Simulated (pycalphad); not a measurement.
An equivalent pycalphad script:

```python
from pycalphad import Database, equilibrium, calculate, variables as v
import numpy as np
db = Database('COST507.tdb')
comps = ['AL', 'SN', 'VA']
phases = ['BCT_A5', 'FCC_A1', 'LIQUID']
eq = equilibrium(db, comps, phases, {v.X('SN'): 0.1353, v.T: np.arange(1100, 349, -40), v.P: 101325, v.N: 1}, output=['HM', 'SM'])
```

All values are pycalphad results on the COST 507 light-alloy database (1999) (1 atm), not direct measurements. The database dates from 1999; later assessments differ in places, in temperatures and in the compounds included. Amounts are mole fractions of atoms.

Results at three of the temperatures:

```
T = 980.00 K, P = 101325 Pa, N = 1 mol of atoms
G = -46752 J/mol, H = 32185 J/mol, S = 80.55 J/(mol K)  (SER reference)
chemical potentials (J/mol): Al -41982, Sn -77239
phase             fraction      x(Al)      x(Sn)
LIQUID              1.0000     0.8647     0.1353
```

```
T = 700.00 K, P = 101325 Pa, N = 1 mol of atoms
G = -27580 J/mol, H = 12438 J/mol, S = 57.17 J/(mol K)  (SER reference)
chemical potentials (J/mol): Al -24876, Sn -44862
phase             fraction      x(Al)      x(Sn)
FCC_A1              0.8421     0.9993   0.000687
LIQUID              0.1579     0.1469     0.8531
```

```
T = 540.00 K, P = 101325 Pa, N = 1 mol of atoms
G = -19069 J/mol, H = 7440 J/mol, S = 49.09 J/(mol K)  (SER reference)
chemical potentials (J/mol): Al -17283, Sn -30484
phase             fraction      x(Al)      x(Sn)
FCC_A1              0.8604     0.9999   8.07e-05
LIQUID              0.1396     0.0310     0.9690
```

Changes of the phase set, refined by bisection:

| T (°C) | phases above | phases below |
|---|---|---|
| 606.6 | liquid | fcc + liquid |
| 228.8 | fcc + liquid | bct (Sn) + fcc |

FCC_A1 is fcc.
